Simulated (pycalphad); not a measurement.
Phase fractions of Al-7.92Li-0.2Mg-1.57Cu (at.%)

Computed with pycalphad from the COST 507 light-alloy database (1999), at 1 atm. The data set is of 1999 and partly superseded. Not assessed as a whole: an extrapolation from subsystems, which can miss ternary compounds. Phase fractions are per mole of atoms. Diffusion is slow at the low end, where real alloys seldom reach equilibrium.

```json
[
 {"T (°C)": "667", "liquid": "1.000", "fcc": "-", "ALCULI_T1": "-", "ALCULI_T2": "-", "ALLI": "-"},
 {"T (°C)": "627", "liquid": "0.396", "fcc": "0.604", "ALCULI_T1": "-", "ALCULI_T2": "-", "ALLI": "-"},
 {"T (°C)": "587", "liquid": "0.140", "fcc": "0.860", "ALCULI_T1": "-", "ALCULI_T2": "-", "ALLI": "-"},
 {"T (°C)": "547", "liquid": "0.047", "fcc": "0.953", "ALCULI_T1": "-", "ALCULI_T2": "-", "ALLI": "-"},
 {"T (°C)": "507", "liquid": "-", "fcc": "(withheld)", "ALCULI_T1": "(withheld)", "ALCULI_T2": "-", "ALLI": "-"},
 {"T (°C)": "467", "liquid": "-", "fcc": "0.928", "ALCULI_T1": "0.020", "ALCULI_T2": "0.052", "ALLI": "-"},
 {"T (°C)": "427", "liquid": "-", "fcc": "0.894", "ALCULI_T1": "0.006", "ALCULI_T2": "0.100", "ALLI": "-"},
 {"T (°C)": "387", "liquid": "-", "fcc": "0.872", "ALCULI_T1": "-", "ALCULI_T2": "0.128", "ALLI": "-"},
 {"T (°C)": "347", "liquid": "-", "fcc": "(withheld)", "ALCULI_T1": "-", "ALCULI_T2": "(withheld)", "ALLI": "-"},
 {"T (°C)": "307", "liquid": "-", "fcc": "0.859", "ALCULI_T1": "-", "ALCULI_T2": "0.141", "ALLI": "-"},
 {"T (°C)": "267", "liquid": "-", "fcc": "0.854", "ALCULI_T1": "-", "ALCULI_T2": "0.142", "ALLI": "0.004"},
 {"T (°C)": "227", "liquid": "-", "fcc": "0.835", "ALCULI_T1": "-", "ALCULI_T2": "0.143", "ALLI": "0.022"},
 {"T (°C)": "187", "liquid": "-", "fcc": "0.820", "ALCULI_T1": "-", "ALCULI_T2": "0.143", "ALLI": "0.037"},
 {"T (°C)": "147", "liquid": "-", "fcc": "0.809", "ALCULI_T1": "-", "ALCULI_T2": "0.143", "ALLI": "0.049"},
 {"T (°C)": "107", "liquid": "-", "fcc": "0.800", "ALCULI_T1": "-", "ALCULI_T2": "0.143", "ALLI": "0.057"}
]
```

### Question
Some entries are withheld; supply them.

### Answer

- 507, fcc: 0.967
- 507, ALCULI_T1: 0.033
- 347, fcc: 0.863
- 347, ALCULI_T2: 0.137

Database names, with the compositions (at.%) that they take in these runs: ALCULI_T1: Al 50 Li 25 Cu 25; ALCULI_T2: Al 57 Li 32 Cu 11; ALLI: Al 52 Li 47.
